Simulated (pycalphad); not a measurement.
An equivalent pycalphad script:

```python
from pycalphad import Database, equilibrium, calculate, variables as v
import numpy as np
db = Database('COST507.tdb')
comps = ['CR', 'MN', 'VA']
phases = ['BCC_A2', 'CBCC_A12', 'CR3MN5', 'CUB_A13', 'FCC_A1', 'HIGH_SIGMA', 'LIQUID', 'SIGMA']
eq = equilibrium(db, comps, phases, {v.X('MN'): 0.33, v.T: np.arange(2400, 499, -50), v.P: 101325, v.N: 1}, output=['HM', 'SM'])
```

All values are pycalphad results on the COST 507 light-alloy database (1999) (1 atm), not direct measurements. No gas phase is included, though pure Mn would boil below 2127 °C. The data set is of 1999 and partly superseded. Phase fractions are per mole of atoms. Diffusion is slow at the low end, where real alloys seldom reach equilibrium.

Results at three of the temperatures:

```
T = 2250.00 K, P = 101325 Pa, N = 1 mol of atoms
G = -151430 J/mol, H = 93408 J/mol, S = 108.82 J/(mol K)  (SER reference)
chemical potentials (J/mol): Cr -134973, Mn -184842
phase             fraction      x(Cr)      x(Mn)
LIQUID              1.0000     0.6700     0.3300
```

```
T = 1750.00 K, P = 101325 Pa, N = 1 mol of atoms
G = -101773 J/mol, H = 47355 J/mol, S = 85.22 J/(mol K)  (SER reference)
chemical potentials (J/mol): Cr -91667, Mn -122290
phase             fraction      x(Cr)      x(Mn)
BCC_A2              1.0000     0.6700     0.3300
```

```
T = 650.00 K, P = 101325 Pa, N = 1 mol of atoms
G = -26388 J/mol, H = 4686 J/mol, S = 47.81 J/(mol K)  (SER reference)
chemical potentials (J/mol): Cr -21934, Mn -35433
phase             fraction      x(Cr)      x(Mn)
BCC_A2              0.7618     0.7622     0.2378
CR3MN5              0.2382     0.3750     0.6250
```

Changes of the phase set, refined by bisection:

```json
[
 {"T (°C)": "1699.1", "phases above": "LIQUID", "phases below": "BCC_A2 + LIQUID"},
 {"T (°C)": "1555.9", "phases above": "BCC_A2 + LIQUID", "phases below": "BCC_A2"},
 {"T (°C)": "659.5", "phases above": "BCC_A2", "phases below": "BCC_A2 + CR3MN5"}
]
```

Database names, with the compositions (at.%) that they take in these runs: CR3MN5: Mn 62 Cr 38. BCC_A2 is bcc.
